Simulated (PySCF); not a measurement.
Another site gives an ion 52964.85 eV lower (`O=[CH][GeH3]`) at the level PBE-D3(BJ)/def2-TZVP // TPSSh-D3(BJ)/def2-TZVP (PySCF).

```xyz
8

N      2.3098    -0.7484    -0.5876
C      1.3630    -0.1688    -0.2720
C      0.1380     0.5114     0.1232
C     -1.0728    -0.4289     0.1306
O     -1.9659    -0.3140     0.9242
H     -0.0734     1.3092    -0.5997
H      0.2419     0.9693     1.1082
H     -1.0800    -1.2045    -0.6589
```

Charge 0, multiplicity 1.

**Question.** Give the Mulliken and meta-Löwdin atomic charges from PBE-D3(BJ)/def2-TZVP // TPSSh-D3(BJ)/def2-TZVP (PySCF).

**Answer.** 
| atom | Mulliken (e) | meta-Löwdin (e) |
|---|---|---|
| N1 | 0.07 | -0.20 |
| C2 | -0.33 | 0.09 |
| C3 | -0.01 | -0.28 |
| C4 | 0.05 | 0.28 |
| O5 | -0.19 | -0.33 |
| H6 | 0.16 | 0.18 |
| H7 | 0.15 | 0.17 |
| H8 | 0.09 | 0.09 |
